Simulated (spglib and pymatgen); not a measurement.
## RbCeTe2 in R-3m

Space group R-3m, hexagonal axes (No. 166); a = 4.7093 Å, b = 4.7093 Å, c = 25.4590 Å, α = 90.00°, β = 90.00°, γ = 120.00°

```csv
atom,site,symmetry,x,y,z
Rb,3b,-3m,0.0000,0.0000,0.5000
Ce,3a,-3m,0.0000,0.0000,0.0000
Te,6c,3m,0.0000,0.0000,0.2648
```

Task: What layers does a cut along (012) meet, and what is the surface unit cell?

Result: Surface mesh 4.709 Å × 8.911 Å, angle 90.0°, area 41.97 Å². The stacking repeats (up to a lateral shift) every 3.884 Å. Layers (atoms within 0.1 Å grouped), per mesh:

```csv
layer,height (Å),atoms,gap to next (Å)
1,0.00,Te,0.23
2,0.23,Te,1.83
3,2.06,Rb Ce,1.83
```

Coordinates from mp-4240 of the Materials Project (computed, not measured). Analysis: spglib and pymatgen, 0.01 Å.
